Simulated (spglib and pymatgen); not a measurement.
# Ba(TmTe2)2 in Pnma

Space group Pnma (No. 62); a = 13.714 Å, b = 4.440 Å, c = 16.119 Å, α = β = γ = 90.00°

```
atom  site  symmetry       x       y       z
----  ----  --------  ------  ------  ------
Ba      4c       .m.  0.2385  0.2500  0.6698
Tm      4c       .m.  0.0811  0.2500  0.4033
Tm      4c       .m.  0.0581  0.2500  0.8900
Te      4c       .m.  0.0278  0.7500  0.2844
Te      4c       .m.  0.3751  0.2500  0.0278
Te      4c       .m.  0.2959  0.2500  0.3424
Te      4c       .m.  0.0891  0.2500  0.0750
```

Task: List all atoms of the conventional cell.

Result: 28 atoms, in fractional coordinates:

```
atom       x       y       z
----  ------  ------  ------
Ba    0.2385  0.2500  0.6698
Ba    0.2615  0.7500  0.1698
Ba    0.7385  0.2500  0.8302
Ba    0.7615  0.7500  0.3302
Tm    0.0811  0.2500  0.4033
Tm    0.4189  0.7500  0.9033
Tm    0.5811  0.2500  0.0967
Tm    0.9189  0.7500  0.5967
Tm    0.0581  0.2500  0.8900
Tm    0.4419  0.7500  0.3900
Tm    0.5581  0.2500  0.6100
Tm    0.9419  0.7500  0.1100
Te    0.0278  0.7500  0.2844
Te    0.4722  0.2500  0.7844
Te    0.5278  0.7500  0.2156
Te    0.9722  0.2500  0.7156
Te    0.1249  0.7500  0.5278
Te    0.3751  0.2500  0.0278
Te    0.6249  0.7500  0.9722
Te    0.8751  0.2500  0.4722
Te    0.2041  0.7500  0.8424
Te    0.2959  0.2500  0.3424
Te    0.7041  0.7500  0.6576
Te    0.7959  0.2500  0.1576
Te    0.0891  0.2500  0.0750
Te    0.4109  0.7500  0.5750
Te    0.5891  0.2500  0.4250
Te    0.9109  0.7500  0.9250
```

The structure is the DFT-relaxed one (GGA, GGA+U or r2SCAN) of Materials Project entry mp-18196. By spglib and pymatgen, symprec 0.01 Å.
